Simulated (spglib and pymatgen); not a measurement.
```cif
data_In4Nd48Pt28
_chemical_formula_sum 'Nd48 In4 Pt28'
_space_group_name_H-M_alt 'I4/mcm'
_space_group_IT_number 140
_space_group_name_Hall '-I 4 2c'
_cell_length_a 12.08248
_cell_length_b 12.08248
_cell_length_c 14.53833
_cell_angle_alpha 90.000
_cell_angle_beta 90.000
_cell_angle_gamma 90.000
loop_
_atom_site_label
_atom_site_type_symbol
_atom_site_symmetry_multiplicity
_atom_site_Wyckoff_symbol
_atom_site_fract_x
_atom_site_fract_y
_atom_site_fract_z
_atom_site_occupancy
Nd1 Nd 32 m 0.20831 0.07279 0.14338 1
Nd2 Nd 8 h 0.17649 0.32351 0.00000 1
Nd3 Nd 8 g 0.00000 0.50000 0.13521 1
In1 In 4 c 0.00000 0.00000 0.00000 1
Pt1 Pt 8 h 0.37383 0.12617 0.00000 1
Pt2 Pt 16 l 0.17464 0.32536 0.19458 1
Pt3 Pt 4 a 0.00000 0.00000 0.25000 1
```

### Question
Do the factor-group analysis of the Γ-point phonons.

### Answer
Point group 4/mmm, 40 atoms in the primitive cell, 120 modes. Γ = 8A1g + 7A2g + 6B1g + 8B2g + 14Eg + 5A1u + 10A2u + 8B1u + 4B2u + 18Eu. Acoustic: A2u + Eu. IR active: 9A2u + 17Eu. Raman active: 8A1g + 6B1g + 8B2g + 14Eg. Silent: 7A2g + 5A1u + 8B1u + 4B2u. (Labels as in phonopy's character tables, standard setting.)

The structure is the DFT-relaxed one (GGA, GGA+U or r2SCAN) of Materials Project entry mp-1211197. By spglib and pymatgen, symprec 0.01 Å.
